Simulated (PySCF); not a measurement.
C₂H₂BFO₂. Atoms are numbered in the order given.

```xyz
8

O      1.2102     1.7158     0.0000
C      0.3859     0.8357     0.0000
C     -1.1733     0.8398     0.0000
O     -1.2120    -0.6311     0.0000
B      0.1536    -0.7812     0.0000
F      0.8079    -1.9264     0.0000
H     -1.6505     1.2566    -0.9118
H     -1.6505     1.2566     0.9118
```
Charge 0, spin multiplicity 1.

The structure is a stationary point at PBE-D3(BJ)/def2-SVP. This is a generated structure with no PubChem entry under its InChIKey; it may be hypothetical.

Computed with PBE-D3(BJ)/def2-SVP (PySCF).

No scaling factor is applied to the harmonic values.

| mode | ν (cm⁻¹) | IR (km/mol) | moving atoms (share of kinetic energy) |
|---|---|---|---|
| 1 | 164 | 7.7 | O 46 %, C 23 %, H 21 %, F 9 % |
| 2 | 256 | 1.1 | O 45 %, F 43 % |
| 3 | 285 | 11.2 | C 35 %, B 30 %, O 15 %, H 10 %, F 9 % |
| 4 | 498 | 6.3 | O 31 %, C 30 %, F 14 %, B 13 %, H 12 % |
| 5 | 602 | 11.8 | B 45 %, H 32 %, C 16 % |
| 6 | 624 | 3.0 | F 34 %, C 33 %, O 24 % |
| 7 | 687 | 1.9 | O 52 %, C 21 %, B 13 %, F 10 % |
| 8 | 897 | 89.4 | C 61 %, O 29 %, H 8 % |
| 9 | 906 | 2.3 | C 45 %, H 45 % |
| 10 | 961 | 24.3 | C 66 %, O 28 % |
| 11 | 1117 | 0.3 | H 88 % |
| 12 | 1130 | 93.0 | B 33 %, H 30 %, C 20 %, O 14 % |
| 13 | 1253 | 28.0 | H 40 %, B 24 %, O 18 %, C 15 % |
| 14 | 1393 | 29.2 | H 86 % |
| 15 | 1500 | 330.8 | B 70 %, F 14 % |
| 16 | 1851 | 163.1 | C 63 %, O 36 % |
| 17 | 2986 | 12.5 | H 95 % |
| 18 | 3062 | 8.1 | H 90 %, C 10 % |
